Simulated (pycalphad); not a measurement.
All values are pycalphad results on the COST 507 light-alloy database (1999) (1 atm), not direct measurements. These are 1990s assessments: newer ones move some temperatures and phases. Diffusion is slow at the low end, where real alloys seldom reach equilibrium.

# Mg-4.645Cu-0.5712Al (wt.%): equilibrium cooling sequence

| T (°C) | phases above | phases below |
|---|---|---|
| 631.7 | LIQUID | HCP_A3 + LIQUID |
| 507.7 | HCP_A3 + LIQUID | HCP_A3 + LAVES_C15 + LIQUID |
| 481.2 | HCP_A3 + LAVES_C15 + LIQUID | CUMG2 + HCP_A3 + LAVES_C15 |

Changes were sought between steps of 20 K, so a narrower field can be missed.

Database names, with the compositions (at.%) that they take in these runs: LAVES_C15: Cu 45-47 Mg 33 Al 19-22; CUMG2: Mg 67 Cu 33. HCP_A3 is hcp.
